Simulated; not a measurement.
Spin states of [SiH(Me)3]+, started from a rough parent molecule geometry. Each multiplicity (2, 4) was relaxed separately from this start (or a copy with other small noise):

```xyz
14

Si     0.0589     0.1861     0.4859
C     -0.9402     1.3723    -0.6961
C      1.7493    -0.1152    -0.2983
C     -0.9026    -1.4301     0.6618
H      0.2446     0.8693     1.7841
H     -1.0840     0.9640    -1.6337
H     -1.8887     1.5978    -0.2825
H     -0.4066     2.3105    -0.7784
H      2.3857    -0.7517     0.3289
H      1.6993    -0.5678    -1.2675
H      2.3007     0.8214    -0.4154
H     -1.0534    -1.9231    -0.2852
H     -1.8509    -1.2596     1.0843
H     -0.3119    -2.0738     1.3122
```

Charge 1. Energies are electronic, without zero-point terms. Only these multiplicities were tried. The multiplicity alone is fixed; the spatial state is the one that the search reached.

Results with PBE/def2-TZVP (unrestricted):

| state | ΔE (kcal/mol) | <S²> | point group | bonding | Hessian |
|---|---|---|---|---|---|
| doublet | 0.0 | 0.75 | Cs | same bonds, four-coordinate with largest angles of 116° and 114° | minimum |
| quartet | 93.5 | 3.76 | C1 | complex of C2H7Si + CH3 (closest contact H···H 2.4 Å, total charge +1) | minimum of the loosely bound pieces |

- doublet: distances Si1–C2 1.971 Å, Si1–C3 1.842 Å, Si1–C4 1.972 Å, Si1–H5 1.485 Å; angles at Si1 91, 110, 110, 114, 114, 116°.
- quartet: distances Si1–C2 2.035 Å, Si1–C3 1.857 Å, Si1–H5 1.584 Å; angles at Si1 72, 111, 117°.

quartet: Which piece holds the charge and spin is not read from the run.
quartet: Distances between the pieces and their soft modes are only loosely converged.
